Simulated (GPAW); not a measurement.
# 1 ML Fe on Cu(001), 3 substrate layers: which magnetic order is lowest

A self-consistent run ends on one state, which hangs on the start. Several orders of 1 ML Fe on Cu(001), 3 substrate layers are started in GPAW and their energies compared.

Main program and level: GPAW 26.7.0; LDA; plane waves with GPAW's PAW setups, scalar-relativistic.

## (1) Set-up

The cell holds 4 atoms: 3 Cu and 1 Fe. Cell: a = 2.556 Å, b = 2.556 Å, c = 19.397 Å, α = 90.0°, β = 90.0°, γ = 90.0°. pseudomorphic film on the substrate's lattice, hard-sphere layer spacings, unrelaxed, 14 A of vacuum. Vacuum lies along c.

## (2) Run 1 (ferro +)

Parallel moments need no larger cell; this start tests for a ferromagnetic state only.

Contents of order1.py:

```python
import json
import numpy as np
from ase import Atoms
from ase.parallel import paropen, parprint
from gpaw import GPAW

atoms = Atoms(['Cu', 'Cu', 'Cu', 'Fe'],
    cell=[[2.556191, 0.0, 0.0],
         [0.0, 2.556191, 0.0],
         [0.0, 0.0, 19.396817]],
    scaled_positions=[[0.0, 0.0, 0.360884],
         [0.5, 0.5, 0.454069],
         [0.0, 0.0, 0.547255],
         [0.5, 0.5, 0.639116]],
    pbc=True,
    magmoms=[0.0, 0.0, 0.0, 2.8])
atoms.calc = GPAW(mode={'name': 'pw', 'ecut': 550},
    xc='LDA',
    kpts={'size': (10, 10, 1), 'gamma': True},
    occupations={'name': 'fermi-dirac', 'width': 0.05},
    convergence={'density': 1e-05, 'energy': 1e-05},
    maxiter=200,
    symmetry={'tolerance': 1e-4},
    txt='order1.txt')
e = atoms.get_potential_energy(force_consistent=True)
res = {'free_energy': e, 'energy_sigma0': atoms.get_potential_energy(), 'fermi_energy': atoms.calc.get_fermi_level()}
res['moments'] = atoms.get_magnetic_moments().tolist()
res['total'] = atoms.get_magnetic_moment()
parprint('site moments (muB):', np.round(res['moments'], 3))
parprint(f"total moment: {res['total']:.3f} muB")
parprint(f'free energy: {e:.6f} eV')
atoms.calc.write('order1.gpw')
with paropen('results.json', 'w') as f:
    json.dump(res, f)
```

Command:

```sh
$ OMP_NUM_THREADS=1 mpirun -n 4 gpaw python order1.py > order1.log
```

What it wrote:

```text
site moments (muB): [-0.    -0.015  0.05   2.649]
total moment: 2.758 muB
free energy: -21.573337 eV

--- order1.txt ---
Input parameters:
  mode=PW(ecut=550),
  convergence={'density': 1e-05, 'energy': 1e-05},
  kpts=MonkhorstPack(size=(10, 10, 1), gamma=True),
  maxiter=200,
  occupations=Occupations(name='fermi-dirac', width=0.05),
  symmetry=Symmetry(tolerance=0.0001),
  xc=XC(name='LDA')

Diagonalizing LCAO Hamiltonian
Converting LCAO to pw mode
   .-----.
  /|     |
 * |     |
 | |     |
 | |     |
 | |     |
 | |     |
 | |     |
 | |     |
 | |     |
 | | Fe  |
 | |     |
 | |     |
 Cu|     |
 | | Cu  |
 | |     |
 | |     |
 Cu|     |
 | |     |
 | |     |
 | |     |
 | |     |
 | |     |
 | |     |
 | .-----.
 |/     /
 *-----*

Atoms  # Å, Bohr magnetons
|   | symbol |        x |        y |         z |    initial magnetic moments |
|---|--------|----------|----------|-----------|-----------------------------|
| 0 |     Cu | 0.000000 | 0.000000 |  7.000001 | ( 0.0000,  0.0000,  0.0000) |
| 1 |     Cu | 1.278096 | 1.278096 |  8.807493 | ( 0.0000,  0.0000,  0.0000) |
| 2 |     Cu | 0.000000 | 0.000000 | 10.615005 | ( 0.0000,  0.0000,  0.0000) |
| 3 |     Fe | 1.278096 | 1.278096 | 12.396816 | ( 0.0000,  0.0000,  2.8000) |

Unit cell  # Å
| periodic |        x |        y |         z |   lengths |    angles |
|----------|----------|----------|-----------|-----------|-----------|
|      yes | 2.556191 | 0.000000 |  0.000000 |  2.556191 | 90.000000 |
|      yes | 0.000000 | 2.556191 |  0.000000 |  2.556191 | 90.000000 |
|      yes | 0.000000 | 0.000000 | 19.396817 | 19.396817 | 90.000000 |

Number of symmetries: 8

BZ-sampling:
  Number of BZ points: 100
  Number of IBZ points: 21

  Monkhorst-Pack size: [10, 10, 1]
  Monkhorst-Pack shift: [0.05, 0.05, 0.0]

K-points  # in reciprocal-cell coordinates
|     |                                coordinates |     weight |
|-----|--------------------------------------------|------------|
|   0 | (  0.00000000,   0.00000000,   0.00000000) | 0.01000000 |
|   1 | (  0.10000000,   0.00000000,   0.00000000) | 0.04000000 |
|   2 | (  0.10000000,   0.10000000,   0.00000000) | 0.04000000 |
|   3 | (  0.20000000,   0.00000000,   0.00000000) | 0.04000000 |
|   4 | (  0.20000000,   0.10000000,   0.00000000) | 0.08000000 |
|   5 | (  0.20000000,   0.20000000,   0.00000000) | 0.04000000 |
|   6 | (  0.30000000,   0.00000000,   0.00000000) | 0.04000000 |
|   7 | (  0.30000000,   0.10000000,   0.00000000) | 0.08000000 |
|   8 | (  0.30000000,   0.20000000,   0.00000000) | 0.08000000 |
|   9 | (  0.30000000,   0.30000000,   0.00000000) | 0.04000000 |
| ... |                                            |            |
|  20 | (  0.50000000,   0.50000000,   0.00000000) | 0.01000000 |

Plane wave coefficients: 3746
Cutoff: 550.0 eV

Spin-components: 2 (collinear spins)
Bands:           31
Projectors:      24
Spin-degeneracy: 1
Datatype:        complex128

Parallelization:
  kpt:    4
  domain: 1
  band:   1

Density:
  Valence electrons: 41.0
  Components: 2
  Grid points: [ 14  14 105]
  Charge: 0.0  # |e|

Potential:
  Grid points: [ 14  14 105]

species:
  Cu:
    name:    Copper
    Z:       29.0
    valence: 11
    core:    18
    charge:  0.0  # [|e|]
    compensation charges:
      type: gauss
      rc: 0.33  # [Å]
      lmax: 2
    cutoffs:
      filter: 2.06  # [Å]
      core: 2.43  # [Å]
    projectors
    | kind |    occ | energy [eV] | rcut [Å] |
    |------|--------|-------------|----------|
    |   4s |  1.000 |      -4.857 |    1.164 |
    |   4p |  0.000 |      -0.783 |    1.164 |
    |   3d | 10.000 |      -5.324 |    1.058 |
    |    s |        |      22.354 |    1.164 |
    |    p |        |      26.429 |    1.164 |
    |    d |        |      21.887 |    1.058 |

    Using partial waves for Cu as LCAO basis

  Fe:
    name:    Iron
    Z:       26.0
    valence: 8
    core:    18
    charge:  0.0  # [|e|]
    compensation charges:
      type: gauss
      rc: 0.33  # [Å]
      lmax: 2
    cutoffs:
      filter: 2.06  # [Å]
      core: 2.67  # [Å]
    projectors
    | kind |    occ | energy [eV] | rcut [Å] |
    |------|--------|-------------|----------|
    |   4s |  2.000 |      -5.481 |    1.164 |
    |   4p |  0.000 |      -1.431 |    1.058 |
    |   3d |  6.000 |      -7.753 |    1.058 |
    |    s |        |      21.730 |    1.164 |
    |    p |        |      25.780 |    1.058 |
    |    d |        |      19.459 |    1.058 |

    Using partial waves for Fe as LCAO basis

Reference energy: -169411.230513  # eV

eigensolver:
  PPCG
  Converge bands: occupied
  niter=2

density mixing:
  MSR1-Mixer
  Pratt-step length: 0.05
  Maximum mixing coefficient: 0.75
  Old densities: 10
  SVD Regularization: 0.005
  Good broyden scale: 1.0
  Trust region scale: 1.0
  Backstep threshold: 4.0
  History deletion threshold: 6.0
  Fourier metric: weight=20.0, sigma=0.015

occupation numbers:
  Fermi-Dirac:
    width: 0.0500  # eV

poisson solver:
  ecut: 4400.0  # eV

xc functional:
  name: None

convergence criteria:
- Maximum integral of absolute [dens]ity change: 1e-05 electrons / valence electron
- Maximum [total energy] change in last 3 cyles: 1e-05 eV / valence electron
- Maximum integral of absolute [eigenst]ate change: 4e-08 eV^2 / valence electron
maximum number of iterations: 200

SCF iterations
|iter     |      energy | eigst |  dens |  magmom |
|---------|-------------|-------|-------|---------|
|iter:   1|       0s |  -31.943271 | +0.46 |       |  +2.8035|
|iter:   2|       1s |  -49.167285 | -0.04 | -0.50 |  +2.6738|
|iter:   3|       2s |  -23.640204 | -0.37 | -0.50 |  +2.6722|
|iter:   4|       3s |  -22.668211 | -1.29 | -0.98 |  +2.7138|
|iter:   5|       4s |  -22.052381 | -1.70 | -1.05 |  +2.7020|
|iter:   6|       5s |  -21.652143 | -1.54 | -1.24 |  +2.6842|
|iter:   7|       6s |  -21.610113 | -2.04 | -1.50 |  +2.6848|
|iter:   8|       7s |  -21.574713 | -2.69 | -1.60 |  +2.6944|
|iter:   9|       8s |  -21.570261 | -2.93 | -1.73 |  +2.6721|
|iter:  10|       9s |  -21.553499 | -2.87 | -1.82 |  +2.6243|
|iter:  11|      10s |  -21.557025 | -3.43 | -2.21 |  +2.6301|
|iter:  12|      11s |  -21.557459 | -3.75 | -2.27 |  +2.6407|
|iter:  13|      12s |  -21.560675 | -3.42 | -2.29 |  +2.6648|
|iter:  14|      13s |  -21.562747 | -3.31 | -2.41 |  +2.6956|
|iter:  15|      14s |  -21.563353 | -3.24 | -2.24 |  +2.7186|
|iter:  16|      15s |  -21.558779 | -3.75 | -2.29 |  +2.7301|
|iter:  17|      16s |  -21.558374 | -4.16 | -2.64 |  +2.7486|
|iter:  18|      17s |  -21.558279 | -4.85 | -3.02 |  +2.7525|
|iter:  19|      18s |  -21.558248c| -5.65 | -3.44 |  +2.7545|
|iter:  20|      19s |  -21.558237c| -6.18 | -3.66 |  +2.7559|
|iter:  21|      20s |  -21.558230c| -6.79 | -3.97 |  +2.7576|
|iter:  22|      21s |  -21.558228c| -6.90 | -4.32 |  +2.7584|
|iter:  23|      22s |  -21.558226c| -7.20 | -4.14 |  +2.7583|
|iter:  24|      23s |  -21.558225c| -8.01c| -4.79 |  +2.7584|
|iter:  25|      23s |  -21.558225c| -8.03c| -5.08c|  +2.7584|

Converged in 25 steps
Energy contributions relative to reference atoms: (reference = -169411.230513)

Energy contributions:
  Kinetic:         -30.693748
  Coulomb:          23.634718
  Zero:              0.008624
  External:          0.000000
  Xc:              -14.492708
  Entropy:          -0.030223
  Spinorbit:         0.000000
  ----------------------------
  Free energy:     -21.573337
  Extrapolated:    -21.558225

dipole moment: (-11.186522, -11.186522, 0.000950)  # |e|*Ang

Total magnetic moment: (0.000000, 0.000000, 2.758429)

Local magnetic moments
|        x |        y |         z |
|----------|----------|-----------|
| 0.000000 | 0.000000 | -0.000292 |  # Cu   0
| 0.000000 | 0.000000 | -0.015373 |  # Cu   1
| 0.000000 | 0.000000 |  0.049684 |  # Cu   2
| 0.000000 | 0.000000 |  2.649402 |  # Fe   3

Fermi level: -0.019
Eigenvalues  # (at kpt = [0.000, 0.000, 0.000])
| band index |      eig [eV] | occ [0-1] |      eig [eV] | occ [0-1] |
|------------|---------------|-----------|---------------|-----------|
|          0 |        -8.755 |     1.000 |        -8.731 |     1.000 |
|        ... |               |           |               |           |
|         15 |        -2.114 |     1.000 |        -1.570 |     1.000 |
|         16 |        -1.916 |     1.000 |        -1.570 |     1.000 |
|         17 |        -1.606 |     1.000 |        -1.471 |     1.000 |
|         18 |        -1.606 |     1.000 |        -1.257 |     1.000 |
|         19 |        -1.473 |     1.000 |        -0.538 |     1.000 |
|         20 |        -1.204 |     1.000 |        -0.042 |     0.613 |
|         21 |        -1.204 |     1.000 |         1.196 |     0.000 |
|         22 |        -0.838 |     1.000 |         1.196 |     0.000 |
|         23 |        -0.529 |     1.000 |         1.313 |     0.000 |
|         24 |         1.153 |     0.000 |         1.933 |     0.000 |
|         25 |         4.694 |     0.000 |         4.722 |     0.000 |
|         26 |         4.860 |     0.000 |         4.924 |     0.000 |
|         27 |         6.387 |     0.000 |         6.432 |     0.000 |
|         28 |         7.469 |     0.000 |         7.586 |     0.000 |
|         29 |         7.999 |     0.000 |        10.084 |     0.000 |
|         30 |        10.017 |     0.000 |        10.594 |     0.000 |

No gap
No difference between direct/indirect transitions
```

Wall time 28 s (4 MPI ranks of Intel Xeon 6975P-C (Granite Rapids), shared host); peak memory 0.92 GiB.

Spin moment in the augmentation sphere by atom:

```tsv
atom	spin moment in the augmentation sphere (μB)
Cu1	0.00
Cu2	-0.02
Cu3	0.05
Fe4	2.65
```

Numbers from this step:

| Item | Value |
| --- | --- |
| magnetization | 2.758 μB |
| final state | ferromagnetic |

After 25 cycles the largest moment stands at 2.65 μB.

## (3) Start 2: antiferro q=(0,1/2,0) +-

Reversing part of the moments tests the sign of the couplings between them.

The cell is doubled to 8 atoms to hold this order. Its mesh is chosen so that both cells sample the same points.

Contents of order2.py:

```python
import json
import numpy as np
from ase import Atoms
from ase.parallel import paropen, parprint
from gpaw import GPAW

atoms = Atoms(['Cu', 'Cu', 'Cu', 'Cu', 'Cu', 'Cu', 'Fe', 'Fe'],
    cell=[[2.556191, 0.0, 0.0],
         [0.0, 5.112382, 0.0],
         [0.0, 0.0, 19.396817]],
    scaled_positions=[[0.0, 0.0, 0.360884],
         [0.0, 0.5, 0.360884],
         [0.5, 0.25, 0.454069],
         [0.5, 0.75, 0.454069],
         [0.0, 0.0, 0.547255],
         [0.0, 0.5, 0.547255],
         [0.5, 0.25, 0.639116],
         [0.5, 0.75, 0.639116]],
    pbc=True,
    magmoms=[0.0, 0.0, 0.0, 0.0, 0.0, 0.0, 2.8, -2.8])
atoms.calc = GPAW(mode={'name': 'pw', 'ecut': 550},
    xc='LDA',
    kpts={'size': (10, 5, 1), 'gamma': True},
    occupations={'name': 'fermi-dirac', 'width': 0.05},
    convergence={'density': 1e-05, 'energy': 1e-05},
    maxiter=200,
    symmetry={'tolerance': 1e-4},
    txt='order2.txt')
e = atoms.get_potential_energy(force_consistent=True)
res = {'free_energy': e, 'energy_sigma0': atoms.get_potential_energy(), 'fermi_energy': atoms.calc.get_fermi_level()}
res['moments'] = atoms.get_magnetic_moments().tolist()
res['total'] = atoms.get_magnetic_moment()
parprint('site moments (muB):', np.round(res['moments'], 3))
parprint(f"total moment: {res['total']:.3f} muB")
parprint(f'free energy: {e:.6f} eV')
atoms.calc.write('order2.gpw')
with paropen('results.json', 'w') as f:
    json.dump(res, f)
```

Command:

```sh
$ OMP_NUM_THREADS=1 mpirun -n 4 gpaw python order2.py > order2.log
```

What it wrote:

```text
site moments (muB): [ 0.000e+00  0.000e+00 -2.000e-03  2.000e-03 -0.000e+00 -0.000e+00
  2.537e+00 -2.537e+00]
total moment: -0.000 muB
free energy: -42.802936 eV

--- order2.txt ---
Input parameters:
  mode=PW(ecut=550),
  convergence={'density': 1e-05, 'energy': 1e-05},
  kpts=MonkhorstPack(size=(10, 5, 1), gamma=True),
  maxiter=200,
  occupations=Occupations(name='fermi-dirac', width=0.05),
  symmetry=Symmetry(tolerance=0.0001),
  xc=XC(name='LDA')

Diagonalizing LCAO Hamiltonian
Converting LCAO to pw mode
    .-----.
   /|     |
  / |     |
 *  |     |
 |  |     |
 |  |     |
 |  |     |
 |  |     |
 |  |     |
 |  | Fe  |
 |  |     |
 |  |Fe   |
 |Cu|     |
 |  |     |
 Cu | Cu  |
 |  |Cu   |
 |  |     |
 |Cu|     |
 Cu |     |
 |  |     |
 |  |     |
 |  |     |
 |  |     |
 |  |     |
 |  .-----.
 | /     /
 |/     /
 *-----*

Atoms  # Å, Bohr magnetons
|   | symbol |        x |        y |         z |    initial magnetic moments |
|---|--------|----------|----------|-----------|-----------------------------|
| 0 |     Cu | 0.000000 | 0.000000 |  7.000001 | ( 0.0000,  0.0000,  0.0000) |
| 1 |     Cu | 0.000000 | 2.556191 |  7.000001 | ( 0.0000,  0.0000,  0.0000) |
| 2 |     Cu | 1.278096 | 1.278096 |  8.807493 | ( 0.0000,  0.0000,  0.0000) |
| 3 |     Cu | 1.278096 | 3.834287 |  8.807493 | ( 0.0000,  0.0000,  0.0000) |
| 4 |     Cu | 0.000000 | 0.000000 | 10.615005 | ( 0.0000,  0.0000,  0.0000) |
| 5 |     Cu | 0.000000 | 2.556191 | 10.615005 | ( 0.0000,  0.0000,  0.0000) |
| 6 |     Fe | 1.278096 | 1.278096 | 12.396816 | ( 0.0000,  0.0000,  2.8000) |
| 7 |     Fe | 1.278096 | 3.834287 | 12.396816 | ( 0.0000,  0.0000, -2.8000) |

Unit cell  # Å
| periodic |        x |        y |         z |   lengths |    angles |
|----------|----------|----------|-----------|-----------|-----------|
|      yes | 2.556191 | 0.000000 |  0.000000 |  2.556191 | 90.000000 |
|      yes | 0.000000 | 5.112382 |  0.000000 |  5.112382 | 90.000000 |
|      yes | 0.000000 | 0.000000 | 19.396817 | 19.396817 | 90.000000 |

Number of symmetries: 2

BZ-sampling:
  Number of BZ points: 50
  Number of IBZ points: 18

  Monkhorst-Pack size: [10, 5, 1]
  Monkhorst-Pack shift: [0.05, 0.0, 0.0]

Plane wave coefficients: 7478
Cutoff: 550.0 eV

Spin-components: 2 (collinear spins)
Bands:           54
Projectors:      48
Spin-degeneracy: 1
Datatype:        complex128

Parallelization:
  kpt:    4
  domain: 1
  band:   1

Density:
  Valence electrons: 82.0
  Components: 2
  Grid points: [ 14  28 105]
  Charge: 0.0  # |e|

Potential:
  Grid points: [ 14  28 105]

[... setups left out ...]
Reference energy: -338822.461026  # eV

eigensolver:
  PPCG
  Converge bands: occupied
  niter=2

density mixing:
  MSR1-Mixer
  Pratt-step length: 0.05
  Maximum mixing coefficient: 0.75
  Old densities: 10
  SVD Regularization: 0.005
  Good broyden scale: 1.0
  Trust region scale: 1.0
  Backstep threshold: 4.0
  History deletion threshold: 6.0
  Fourier metric: weight=20.0, sigma=0.015

occupation numbers:
  Fermi-Dirac:
    width: 0.0500  # eV

poisson solver:
  ecut: 4400.0  # eV

xc functional:
  name: None

convergence criteria:
- Maximum integral of absolute [dens]ity change: 1e-05 electrons / valence electron
- Maximum [total energy] change in last 3 cyles: 1e-05 eV / valence electron
- Maximum integral of absolute [eigenst]ate change: 4e-08 eV^2 / valence electron
maximum number of iterations: 200

SCF iterations
|iter     |      energy | eigst |  dens |  magmom |
|---------|-------------|-------|-------|---------|
|iter:   1|       0s |  -63.911247 | +0.54 |       |  +0.0000|
|iter:   2|       4s |  -97.491320 | +0.67 | -0.51 |  -0.0000|
|iter:   3|       7s |  -47.379931 | -0.11 | -0.51 |  +0.0000|
|iter:   4|      10s |  -45.709983 | -0.85 | -0.97 |  +0.0000|
|iter:   5|      14s |  -43.558217 | -1.32 | -0.93 |  -0.0000|
|iter:   6|      17s |  -43.061618 | -1.50 | -1.31 |  -0.0000|
|iter:   7|      20s |  -42.850192 | -1.55 | -1.49 |  +0.0000|
|iter:   8|      24s |  -42.819737 | -2.15 | -1.72 |  -0.0000|
|iter:   9|      27s |  -42.785184 | -2.51 | -1.80 |  +0.0000|
|iter:  10|      31s |  -42.764916 | -2.78 | -1.94 |  -0.0000|
|iter:  11|      34s |  -42.765940 | -3.17 | -2.20 |  +0.0000|
|iter:  12|      37s |  -42.768741 | -3.58 | -2.49 |  -0.0000|
|iter:  13|      41s |  -42.777106 | -3.18 | -2.52 |  +0.0000|
|iter:  14|      44s |  -42.777670 | -2.94 | -2.32 |  -0.0000|
|iter:  15|      48s |  -42.773311 | -3.02 | -2.34 |  +0.0000|
|iter:  16|      51s |  -42.770368 | -3.45 | -2.68 |  -0.0000|
|iter:  17|      54s |  -42.770102 | -4.41 | -3.08 |  +0.0001|
|iter:  18|      58s |  -42.770317c| -4.83 | -3.45 |  -0.0006|
|iter:  19|      61s |  -42.770293c| -5.06 | -3.15 |  +0.0006|
|iter:  20|      64s |  -42.770128c| -5.26 | -3.18 |  -0.0000|
|iter:  21|      67s |  -42.770137c| -5.70 | -3.61 |  -0.0000|
|iter:  22|      71s |  -42.770132c| -6.09 | -4.33 |  -0.0000|
|iter:  23|      74s |  -42.770143c| -6.35 | -4.45 |  -0.0000|
|iter:  24|      77s |  -42.770136c| -6.58 | -4.48 |  -0.0000|
|iter:  25|      80s |  -42.770136c| -6.76 | -4.76 |  -0.0000|
|iter:  26|      84s |  -42.770139c| -6.96 | -4.76 |  -0.0000|
|iter:  27|      87s |  -42.770136c| -7.21 | -4.96 |  -0.0000|
|iter:  28|      90s |  -42.770137c| -7.45c| -4.91 |  -0.0000|
|iter:  29|      92s |  -42.770138c| -7.63c| -5.52c|  -0.0000|

Converged in 29 steps
Energy contributions relative to reference atoms: (reference = -338822.461026)

Energy contributions:
  Kinetic:         -63.355901
  Coulomb:          48.916973
  Zero:              0.018738
  External:          0.000000
  Xc:              -28.317150
  Entropy:          -0.065596
  Spinorbit:         0.000000
  ----------------------------
  Free energy:     -42.802936
  Extrapolated:    -42.770138

dipole moment: (-22.378783, -22.378803, 0.011634)  # |e|*Ang

Total magnetic moment: (0.000000, 0.000000, -0.000010)

Local magnetic moments
|        x |        y |         z |
|----------|----------|-----------|
| 0.000000 | 0.000000 |  0.000000 |  # Cu   0
| 0.000000 | 0.000000 |  0.000000 |  # Cu   1
| 0.000000 | 0.000000 | -0.002154 |  # Cu   2
| 0.000000 | 0.000000 |  0.002154 |  # Cu   3
| 0.000000 | 0.000000 | -0.000000 |  # Cu   4
| 0.000000 | 0.000000 | -0.000000 |  # Cu   5
| 0.000000 | 0.000000 |  2.537021 |  # Fe   6
| 0.000000 | 0.000000 | -2.537029 |  # Fe   7

Fermi level: 0.025
Eigenvalues  # (at kpt = [0.000, 0.000, 0.000])
| band index |      eig [eV] | occ [0-1] |      eig [eV] | occ [0-1] |
|------------|---------------|-----------|---------------|-----------|
|          0 |        -8.700 |     1.000 |        -8.700 |     1.000 |
|        ... |               |           |               |           |
|         35 |        -1.507 |     1.000 |        -1.507 |     1.000 |
|         36 |        -1.420 |     1.000 |        -1.420 |     1.000 |
|         37 |        -1.327 |     1.000 |        -1.327 |     1.000 |
|         38 |        -1.158 |     1.000 |        -1.158 |     1.000 |
|         39 |        -0.673 |     1.000 |        -0.673 |     1.000 |
|         40 |        -0.429 |     1.000 |        -0.429 |     1.000 |
|         41 |        -0.294 |     0.998 |        -0.294 |     0.998 |
|         42 |        -0.100 |     0.925 |        -0.100 |     0.925 |
|         43 |         0.044 |     0.409 |         0.044 |     0.409 |
|         44 |         0.402 |     0.001 |         0.402 |     0.001 |
|         45 |         1.023 |     0.000 |         1.023 |     0.000 |
|         46 |         1.162 |     0.000 |         1.162 |     0.000 |
|         47 |         1.243 |     0.000 |         1.243 |     0.000 |
|         48 |         1.268 |     0.000 |         1.268 |     0.000 |
|         49 |         3.360 |     0.000 |         3.360 |     0.000 |
|         50 |         4.561 |     0.000 |         4.561 |     0.000 |
|        ... |               |           |               |           |
|         53 |         6.078 |     0.000 |         6.078 |     0.000 |

No gap
No difference between direct/indirect transitions
```

Elapsed: 100 s, on 4 MPI ranks; peak memory 1.4 GiB.

Spin moment in the augmentation sphere by atom:

```tsv
atom	spin moment in the augmentation sphere (μB)
Cu1	0.00
Cu2	0.00
Cu3	0.00
Cu4	0.00
Cu5	0.00
Cu6	0.00
Fe7	2.54
Fe8	-2.54
```

This step gave:

```yaml
magnetization: 0 μB
final_state: antiferromagnetic
```

It lies 172 meV a seeded atom over the first start, and its largest moment is 2.54 μB against 2.65 μB.

[end of part 1 of 2]

[Logs and program files are shortened in this print: banners, set-up blocks, solver, clock and traceback lines can be left out without a mark of their own.]

[Logs are printed without paths, hosts, clocks, repeated set-up lines and the standing remarks that a program may print on its own settings, such as how far it seeks lower states.]

[Hosts, paths, dates, database ids (printed as entryN), source tags and the programs' standing remarks are cut or masked in the printed files.]

[Where a cell is said to come from a database of computed structures, the database is the Materials Project.]
